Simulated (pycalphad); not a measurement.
Effect of Mg content in Cu-Mg

Source of the numbers: pycalphad with the COST 507 light-alloy database (1999); pressure 1 atm. The database dates from 1999; later assessments differ in places, in temperatures and in the compounds included. Amounts are mole fractions of atoms.

```tsv
alloy	liquidus (°C)	first solid	solidus (°C)	phases at 427 °C
Cu-37.12Mg (at.%)	793	LAVES_C15	552	LAVES_C15 0.92, CUMG2 0.08
Cu-49.5Mg (at.%)	693	LAVES_C15	552	LAVES_C15 0.53, CUMG2 0.47
Cu-74.25Mg (at.%)	552	CUMG2	487	CUMG2 0.77, hcp 0.23
```

Database names, with the compositions (at.%) that they take in these runs: LAVES_C15: Cu 65-67 Mg 33-35; CUMG2: Mg 67 Cu 33.
